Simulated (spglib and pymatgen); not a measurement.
Space group P2₁/c (No. 14); a = 10.1931 Å, b = 9.8276 Å, c = 8.6963 Å, α = γ = 90.00°, β = 97.69°

```
atom  site  symmetry       x       y       z
----  ----  --------  ------  ------  ------
As      4e         1  0.3165  0.3664  0.0442
As      4e         1  0.6316  0.1380  0.1598
As      4e         1  0.1492  0.6546  0.1661
As      4e         1  0.0853  0.4556  0.3225
S       4e         1  0.2544  0.9779  0.0058
S       4e         1  0.8026  0.4467  0.0446
S       4e         1  0.4670  0.4753  0.2153
S       4e         1  0.1670  0.2840  0.1918
```

**Question.** Compute the powder pattern for Cu Kα1 radiation (λ = 1.54056 Å).

**Answer.** Simulated powder pattern, Cu Kα1, λ = 1.54056 Å (kinematic, ideal powder, no thermal factors, no anomalous dispersion; the 30 strongest lines at most, above 1 %, up to 2θ = 90°):

| 2θ (°) | I/Imax (%) | hkl |
|---|---|---|
| 15.47 | 81 | (-1 1 1) |
| 16.97 | 100 | (111) |
| 17.54 | 27 | (200) |
| 18.04 | 19 | (020) |
| 23.13 | 21 | (121) |
| 23.15 | 52 | (-1 1 2) |
| 23.38 | 14 | (211) |
| 26.41 | 73 | (-2 2 1) |
| 28.23 | 32 | (221) |
| 28.60 | 16 | (-3 1 1) |
| 28.96 | 28 | (202) |
| 29.14 | 17 | (031) |
| 29.77 | 12 | (122) |
| 30.06 | 35 | (-1 3 1) |
| 30.38 | 15 | (212) |
| 31.11 | 35 | (311) |
| 31.24 | 67 | (-2 2 2) |
| 32.75 | 11 | (-3 1 2) |
| 34.80 | 12 | (-1 3 2) |
| 35.95 | 16 | (302) |
| 38.05 | 14 | (041) |
| 38.52 | 27 | (-2 2 3) |
| 42.76 | 23 | (421) |
| 43.69 | 35 | (133) |
| 47.64 | 15 | (-3 3 3) |
| 51.35 | 19 | (-1 5 2) |
| 51.93 | 25 | (-4 0 4) |
| 53.06 | 26 | (-5 3 1) |
| 53.97 | 14 | (350) |
| 56.53 | 11 | (025) |

The structure is the DFT-relaxed one (GGA, GGA+U or r2SCAN) of Materials Project entry mp-556328. Analysis: spglib and pymatgen, 0.01 Å.
